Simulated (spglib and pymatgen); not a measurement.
Space group I4/mmm (No. 139); a = b = 4.0963 Å, c = 26.1584 Å, α = β = γ = 90.00°

| atom | site | symmetry | x | y | z |
|---|---|---|---|---|---|
| Sr | 2b | 4/mmm | 0.0000 | 0.0000 | 0.5000 |
| Sr | 4e | 4mm | 0.0000 | 0.0000 | 0.3551 |
| Sc | 4e | 4mm | 0.0000 | 0.0000 | 0.0763 |
| Cu | 4d | -4m2 | 0.0000 | 0.5000 | 0.2500 |
| S | 4e | 4mm | 0.0000 | 0.0000 | 0.1992 |
| O | 2a | 4/mmm | 0.0000 | 0.0000 | 0.0000 |
| O | 8g | 2mm. | 0.0000 | 0.5000 | 0.0867 |

**Question.** Expand the sites to the full conventional cell.

**Answer.** 28 atoms, in fractional coordinates:

| atom | x | y | z |
|---|---|---|---|
| Sr | 0.0000 | 0.0000 | 0.5000 |
| Sr | 0.5000 | 0.5000 | 0.0000 |
| Sr | 0.0000 | 0.0000 | 0.3551 |
| Sr | 0.0000 | 0.0000 | 0.6449 |
| Sr | 0.5000 | 0.5000 | 0.1449 |
| Sr | 0.5000 | 0.5000 | 0.8551 |
| Sc | 0.0000 | 0.0000 | 0.0763 |
| Sc | 0.0000 | 0.0000 | 0.9237 |
| Sc | 0.5000 | 0.5000 | 0.4237 |
| Sc | 0.5000 | 0.5000 | 0.5763 |
| Cu | 0.0000 | 0.5000 | 0.2500 |
| Cu | 0.0000 | 0.5000 | 0.7500 |
| Cu | 0.5000 | 0.0000 | 0.2500 |
| Cu | 0.5000 | 0.0000 | 0.7500 |
| S | 0.0000 | 0.0000 | 0.1992 |
| S | 0.0000 | 0.0000 | 0.8008 |
| S | 0.5000 | 0.5000 | 0.3008 |
| S | 0.5000 | 0.5000 | 0.6992 |
| O | 0.0000 | 0.0000 | 0.0000 |
| O | 0.5000 | 0.5000 | 0.5000 |
| O | 0.0000 | 0.5000 | 0.0867 |
| O | 0.0000 | 0.5000 | 0.4133 |
| O | 0.0000 | 0.5000 | 0.5867 |
| O | 0.0000 | 0.5000 | 0.9133 |
| O | 0.5000 | 0.0000 | 0.0867 |
| O | 0.5000 | 0.0000 | 0.4133 |
| O | 0.5000 | 0.0000 | 0.5867 |
| O | 0.5000 | 0.0000 | 0.9133 |

Structure: Materials Project mp-15900, relaxed with DFT. Worked out with spglib and pymatgen to 0.01 Å.
